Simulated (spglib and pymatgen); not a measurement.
## Sr2YCu3(PbO4)2 structure problem

Data:

```
Sr2YCu3(PbO4)2
1.0
    5.36817     0.00000     0.00000
   -0.01279     5.41247     0.00000
   -0.13208    -0.08032    15.67682
Sr Y Cu Pb O
4 2 6 4 16
Direct
  0.99770   0.99700   0.77880
  0.00230   0.00300   0.22120
  0.50210   0.50120   0.22080
  0.49790   0.49880   0.77920
  0.00000   0.00000   0.00000
  0.50000   0.50000   0.00000
  0.00040   0.50080   0.10400
  0.99960   0.49920   0.89600
  0.50040   0.00010   0.10360
  0.49960   0.99990   0.89640
  0.50000   0.50000   0.50000
  0.00000   0.00000   0.50000
  0.50500   0.98790   0.61050
  0.49500   0.01210   0.38950
  0.00480   0.49700   0.61080
  0.99520   0.50300   0.38920
  0.00460   0.51020   0.24980
  0.99540   0.48980   0.75020
  0.25070   0.25070   0.09300
  0.74930   0.74930   0.90700
  0.24950   0.24920   0.90790
  0.75050   0.75080   0.09210
  0.50180   0.99360   0.25040
  0.49820   0.00640   0.74960
  0.45310   0.55440   0.61580
  0.54690   0.44560   0.38420
  0.24980   0.74990   0.90720
  0.75020   0.25010   0.09280
  0.96870   0.92860   0.61520
  0.03130   0.07140   0.38480
  0.74970   0.24990   0.90860
  0.25030   0.75010   0.09140
```

Problem. Determine the space group and list the independent atoms.

Solution. Triclinic, point group -1, Pearson symbol aP32; the primitive cell holds 32 atoms. Sites, in one of the equivalent choices of origin:

Space group P-1 (No. 2); a = 5.3682 Å, b = 5.4125 Å, c = 15.6776 Å, α = 90.29°, β = 90.48°, γ = 90.14°

| atom | site | symmetry | x | y | z |
|---|---|---|---|---|---|
| Sr | 2i | 1 | 0.0023 | 0.0030 | 0.2212 |
| Sr | 2i | 1 | 0.5021 | 0.5012 | 0.2208 |
| Y | 1a | -1 | 0.0000 | 0.0000 | 0.0000 |
| Y | 1e | -1 | 0.5000 | 0.5000 | 0.0000 |
| Cu | 2i | 1 | 0.0004 | 0.5008 | 0.1040 |
| Cu | 2i | 1 | 0.5004 | 0.0001 | 0.1036 |
| Cu | 1h | -1 | 0.5000 | 0.5000 | 0.5000 |
| Cu | 1b | -1 | 0.0000 | 0.0000 | 0.5000 |
| Pb | 2i | 1 | 0.4950 | 0.0121 | 0.3895 |
| Pb | 2i | 1 | 0.0048 | 0.4970 | 0.6108 |
| O | 2i | 1 | 0.0046 | 0.5102 | 0.2498 |
| O | 2i | 1 | 0.2507 | 0.2507 | 0.0930 |
| O | 2i | 1 | 0.2495 | 0.2492 | 0.9079 |
| O | 2i | 1 | 0.4982 | 0.0064 | 0.7496 |
| O | 2i | 1 | 0.5469 | 0.4456 | 0.3842 |
| O | 2i | 1 | 0.7502 | 0.2501 | 0.0928 |
| O | 2i | 1 | 0.0313 | 0.0714 | 0.3848 |
| O | 2i | 1 | 0.2503 | 0.7501 | 0.0914 |

The structure is the DFT-relaxed one (GGA, GGA+U or r2SCAN) of Materials Project entry mp-554200. By spglib and pymatgen, symprec 0.01 Å.
